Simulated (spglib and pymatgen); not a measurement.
Simulated powder pattern, Fe Kα, λ = 1.93735 Å (kinematic, ideal powder, no thermal factors, no anomalous dispersion; the 14 strongest lines at most, above 1 %, up to 2θ = 90°):

| 2θ (°) | I/Imax (%) |
|---|---|
| 29.95 | 33 |
| 34.09 | 66 |
| 38.41 | 100 |
| 41.39 | 2.4 |
| 52.74 | 38 |
| 58.07 | 32 |
| 61.84 | 17 |
| 62.24 | 7.0 |
| 66.72 | 24 |
| 69.08 | 10 |
| 71.79 | 17 |
| 82.28 | 12 |
| 83.35 | 9.2 |
| 89.95 | 7.0 |

Pick the candidate that matches the pattern.
(A) TlAgS, Pnma (No. 62), a = 8.6671 Å, b = 4.4663 Å, c = 7.3279 Å, α = β = γ = 90.00°
(B) HoTlTe2, R-3m, hexagonal axes (No. 166), a = b = 4.4323 Å, c = 24.4032 Å, α = β = 90.00°, γ = 120.00°
(C) HoTlSe2, R-3m, hexagonal axes (No. 166), a = b = 4.1470 Å, c = 23.2141 Å, α = β = 90.00°, γ = 120.00°
(D) HoTlS2, R-3m, hexagonal axes (No. 166), a = b = 3.9917 Å, c = 22.4901 Å, α = β = 90.00°, γ = 120.00°

D, HoTlS2, R-3m, hexagonal axes (No. 166), a = b = 3.9917 Å, c = 22.4901 Å, α = β = 90.00°, γ = 120.00°

Other candidates: HoTlSe2, DFT-relaxed, Materials Project mp-569178; HoTlTe2, DFT-relaxed, Materials Project mp-1007663; TlAgS, DFT-relaxed, Materials Project mp-1095594.

Structure: Materials Project mp-1007665, relaxed with DFT. (spglib and pymatgen; tolerance 0.01 Å.)
